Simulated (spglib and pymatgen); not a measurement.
Space group I-43m (No. 217); a = 9.9654 Å, b = 9.9654 Å, c = 9.9654 Å, α = 90.00°, β = 90.00°, γ = 90.00°

| atom | site | symmetry | x | y | z |
|---|---|---|---|---|---|
| Cu | 12d | -4.. | 0.0000 | 0.2500 | 0.5000 |
| Cu | 12e | 2.mm | 0.0000 | 0.0000 | 0.1821 |
| As | 8c | .3m | 0.2627 | 0.2627 | 0.2627 |
| S | 24g | ..m | 0.1140 | 0.1140 | 0.3526 |

### Question
How many optical modes are there at Γ, of which symmetry, and which show in IR and Raman spectra?

### Answer
Point group -43m, 28 atoms in the primitive cell, 84 modes. Γ = 4A1 + 2A2 + 6E + 9T1 + 13T2. Acoustic: T2. IR active: 12T2. Raman active: 4A1 + 6E + 12T2. Silent: 2A2 + 9T1. (Labels as in phonopy's character tables, standard setting.)

### Question
Can this crystal be polar, piezoelectric or chiral, and how many independent tensor components has it?

### Answer
* **Point group**: -43m
* **Centre of inversion**: no
* **Chiral (Sohncke) group**: no
* **Spontaneous polarisation**: forbidden
* **Dielectric tensor**: 1 independent; non-zero ε11, ε22, ε33
* **Piezoelectric tensor**: 1 independent; non-zero d14, d25, d36
* **Elastic tensor**: 3 independent; non-zero C11, C12, C13, C22, C23, C33, C44, C55, C66

(Cartesian frame: a along x, b in the xy plane; Voigt indices.)

Coordinates from mp-504884 of the Materials Project (computed, not measured). (spglib and pymatgen; tolerance 0.01 Å.)
